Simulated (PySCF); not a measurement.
Gas-phase reaction: 2 BHCl2 + 3 B ⇌ 4 BCl + BH2

Energies from PySCF, thermal terms from the rigid-rotor harmonic-oscillator model, ideal gas at 1 bar. S°(298 K) at PBE0/def2-TZVP differs from the NASA 1993 table for BH2 (+14 J/mol/K); whether the harmonic model or the table's entry is off was not settled. † marks an energy on the PBE0/def2-TZVP geometry and frequencies; other levels use their own. CCSD(T) freezes the core. 6-31G* has spherical d functions here. Open shells (unrestricted): B (multiplicity 2, electronic degeneracy 6), BH2 (multiplicity 2); the rest are closed-shell singlets. Spin-orbit splitting is ignored; it lowers the true energy and changes the entropy of B. B3LYP is the form with VWN-RPA correlation. CCSD(T) isn't extrapolated to the basis-set limit; its ΔH°(298 K) is -158.8 kJ in def2-SVP and -156.3 kJ in def2-TZVPP. The harmonic model lacks anharmonicity and excited electronic states, which grow with temperature; levels with a mode under 35 cm⁻¹ are left out.

ΔH° and ΔS° at 298 K: B3LYP/6-31G* -135 kJ, 52 J/K; B3LYP/def2-TZVP† -158 kJ, 50 J/K; BLYP/def2-TZVP† -188 kJ, 50 J/K; CCSD(T)/def2-TZVPP† -156 kJ, 50 J/K.

Task: With the heat capacities included, give log10 K (1 bar) at 800, 1200, 1600, 1800, 2000 K from B3LYP/6-31G*, B3LYP/def2-TZVP†, BLYP/def2-TZVP†, CCSD(T)/def2-TZVPP†.

Result: 
| T (K) | B3LYP/6-31G* | B3LYP/def2-TZVP† | BLYP/def2-TZVP† | CCSD(T)/def2-TZVPP† |
|---|---|---|---|---|
| 800 | 11.4 | 12.8 | 14.8 | 12.7 |
| 1200 | 8.3 | 9.2 | 10.5 | 9.1 |
| 1600 | 6.7 | 7.3 | 8.3 | 7.3 |
| 1800 | 6.1 | 6.7 | 7.5 | 6.6 |
| 2000 | 5.6 | 6.1 | 6.9 | 6.1 |
